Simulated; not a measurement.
Unnamed-code run on NiO (R3m, 4 atoms in the cell): self-consistent single point.

Method of the run: PBEsol, default PAW files made with PBE (plane waves; the unnamed code).

```yaml
crystal:
  lattice:
    - [4.15910, 2.07955, 2.07955]
    - [2.07955, 4.15910, 2.07955]
    - [2.07955, 2.07955, 4.15910]
  atoms:
    - { symbol: Ni, position: [0.00347, 0.00347, 0.00347], spin: 2.0 }
    - { symbol: Ni, position: [0.50000, 0.50000, 0.50000], spin: -2.0 }
    - { symbol: O, position: [0.25000, 0.25000, 0.25000] }
    - { symbol: O, position: [0.75000, 0.75000, 0.75000] }
```
(The spins are starting values, not results.)

Reference input (self-consistent single point, DFT, PBEsol, plane waves, default PAW files made with PBE): basis.ecutwfc = 420 eV; kpoints.mp_grid.grid = 10 10 10; hamiltonian.xc = pbesol; hamiltonian.pseudopotentials = {kind: paw} (the program's default PAW files); magnetization.spin_polarized = true; scf.occupations.method = fermi_dirac; scf.occupations.width = 0.01 eV. This run's input differs from it in these lines:

Input for the unnamed code:
```diff
@@ -13,3 +13,3 @@
 kpoints:
-  mp_grid: { grid: [10, 10, 10] }
+  mp_grid: { grid: [21, 21, 21] }
 hamiltonian:
```

Output (repeated stretches shortened):

```
SCF iter   1: F=—  HF=-12727.110377 eV  |F-HF|=—  |Δ(HF+E_count)|=         —  Δρ=1.58e-1 (↑1.58e-1 ↓1.57e-1)  dr2=1.49e1  dr2_m=3.28e0  M=0.003 μB ∫|m|=2.086 μB  β_m=0.30  ethr=3.10e-3  ⟨swp⟩=5.0  Hψ=209846  notcnv=0
Mixer restart at iter 1: flushing history
all-band conjugate gradients solve this SCF's bands
preconditioner: auto → Kerker (q_TF=auto, 2.863 Å⁻¹)
spin=Collinear: Kerker preconditioning applied to the charge; magnetization (m = ρ↑ − ρ↓) channel mixes plain (no charge-response kernel on spin).
   [... lines left out ...]
SCF iter  13: F=—  HF=-12729.047506 eV  |F-HF|=—  |Δ(HF+E_count)|=   9.66e-8  Δρ=6.85e-6 (↑4.44e-6 ↓6.85e-6)  dr2=4.61e-8  dr2_m=1.90e-9  M=0.000 μB ∫|m|=2.898 μB  β_m=0.65  ethr=4.69e-11  ⟨swp⟩=2.0  Hψ=85536  notcnv=0  defer=6264
SCF iter  14: F=-12729.047506 eV  HF=-12729.047506 eV  |F-HF|=5.87e-8  |Δ(HF+E_count)|=   5.38e-9  Δρ=7.21e-6 (↑7.21e-6 ↓5.80e-6)  dr2=6.23e-8  dr2_m=1.84e-9  M=0.000 μB ∫|m|=2.898 μB  ethr=4.69e-11  ⟨swp⟩=7.7  Hψ=243400  notcnv=0
SCF 1 converged in 14 iterations: F = -12729.047506 eV  dr2 = 6.23e-8
Magnetization: 0.0000 μB (24.0000 up, 24.0000 down)
Absolute magnetization: 2.8975 μB (∫|ρ↑−ρ↓|, with the PAW one-centre terms)
Spin contamination: 1.4209 ħ² per cell (⟨S²⟩ above its minimum at these occupations)
Per-site moments (μB) at R_I (Å): [(1.3030453589900226, 0.8460754827102256), (-1.3057228715392872, 0.8578143749999997), (-0.013938760093674368, 0.8578143749999999), (0.013444507470162348, 0.8460754827102256)]
Free energy (F): -12729.047506 eV
Internal energy: -12729.047506 eV  (E = F + TS)
E sigma→0 (E₀):  -12729.047506 eV
Fermi energy:    14.451321 eV
--- Forces (eV/Å), atoms counted from 1 ---
  atom   1  Ni    -0.28240095    -0.28240095    -0.28240095
  atom   2  Ni     0.16969853     0.16969853     0.16969853
  atom   3  O      0.04637288     0.04637288     0.04637288
  atom   4  O      0.06632862     0.06632862     0.06632862
--- Stress (GPa, compression-positive) ---
       -5.803004      -0.364439      -0.364439
       -0.364439      -5.803004      -0.364439
       -0.364439      -0.364439      -5.803004
  P = ⅓ Tr σ = -5.8030 GPa (-58.030 kbar)
  The stress holds the Pulay correction. Without it, at fixed plane waves, as pw.x and ABINIT print it: P = -6.5660 GPa
```

The run converged in 14 iterations. Against the reference run the free energy hardly moves (within 1 meV/atom), the pressure stays at -5.80 GPa, the largest force stays at 0.489 eV/Å and the gap on the mesh goes from 0.738 to 0.726 eV.

The starting cell has typed, rounded lattice constants, without a prior relaxation at this level. Its lattice was rescaled by up to half a per cent. One atom was moved a little off its site on purpose. The magnetic order is the one reached from the typed start; others were not searched systematically. With a pressure of about -6 GPa the cell is away from its equilibrium volume at this level. The unnamed code's pressure includes its estimate of the finite-basis (Pulay) stress. Without the estimate this run gives -6.57 GPa.

Cost on one core of a shared machine: roughly 3 min.
